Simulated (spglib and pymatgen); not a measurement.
**Rb2CuBiCl6: one structure**

Data:

```cif
data_BiCl6CuRb2
_chemical_formula_sum 'Rb2 Cu1 Bi1 Cl6'
_space_group_name_H-M_alt 'P 1'
_space_group_IT_number 1
_cell_length_a 7.42983
_cell_length_b 7.42983
_cell_length_c 7.42983
_cell_angle_alpha 60.000
_cell_angle_beta 60.000
_cell_angle_gamma 60.000
loop_
_space_group_symop_operation_xyz
  'x, y, z'
loop_
_atom_site_label
_atom_site_type_symbol
_atom_site_fract_x
_atom_site_fract_y
_atom_site_fract_z
_atom_site_occupancy
Rb1 Rb 0.75000 0.75000 0.75000 1
Rb2 Rb 0.25000 0.25000 0.25000 1
Cu1 Cu 0.50000 0.50000 0.50000 1
Bi1 Bi 0.00000 0.00000 0.00000 1
Cl1 Cl 0.73961 0.26039 0.26039 1
Cl2 Cl 0.26039 0.73961 0.73961 1
Cl3 Cl 0.26039 0.73961 0.26039 1
Cl4 Cl 0.73961 0.26039 0.73961 1
Cl5 Cl 0.26039 0.26039 0.73961 1
Cl6 Cl 0.73961 0.73961 0.26039 1
```

### Question
Reduce this cell to its standard setting and name the space group.

### Answer
Cubic, point group m-3m, Pearson symbol cF40; the primitive cell holds 10 atoms. Sites, in one of the equivalent choices of origin:

Space group Fm-3m (No. 225); a = 10.507 Å, b = 10.507 Å, c = 10.507 Å, α = 90.00°, β = 90.00°, γ = 90.00°

```csv
atom,site,symmetry,x,y,z
Rb,8c,-43m,0.2500,0.2500,0.2500
Cu,4b,m-3m,0.5000,0.5000,0.5000
Bi,4a,m-3m,0.0000,0.0000,0.0000
Cl,24e,4m.m,0.0000,0.0000,0.2604
```

Coordinates from mp-1110690 of the Materials Project (computed, not measured). Analysis: spglib and pymatgen, 0.01 Å.
